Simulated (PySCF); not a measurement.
p-xylylene (C8H8), SMILES C=c1ccc(=C)cc1. Heavy atoms are numbered as in [CH2:1]=[c:2]1[cH:3][cH:4][c:5](=[CH2:6])[cH:7][cH:8]1. Hydrogens are named by the atom that carries them.

Coordinates come from a PBE-D3(BJ)/def2-SVP optimisation.

Level of theory: PBE/def2-TZVP (PySCF).

ESP charges are fitted to the potential on shells at 1.4 to 2.0 van der Waals radii. Atomic charges (e), one atom of each kind:

```
atom      meta-Löwdin  ESP fit
--------  -----------  -------
C1 (CH2)        -0.27    -0.61
C2               0.02     0.39
C3 (CH)         -0.12    -0.26
H on C1          0.12     0.21
H on C3          0.12     0.16
```

Computed Mayer and Wiberg (Löwdin basis) orders of the bonds:
| bond | Mayer | Wiberg |
|---|---|---|
| C1–C2 | 1.59 | 1.83 |
| C2–C3 | 1.08 | 1.24 |
| C3–C4 | 1.72 | 1.84 |
| C4–C5 | 1.08 | 1.24 |
| C5–C6 | 1.59 | 1.83 |
| C5–C7 | 1.08 | 1.24 |
| C2–C8 | 1.08 | 1.24 |
| C7–C8 | 1.72 | 1.84 |
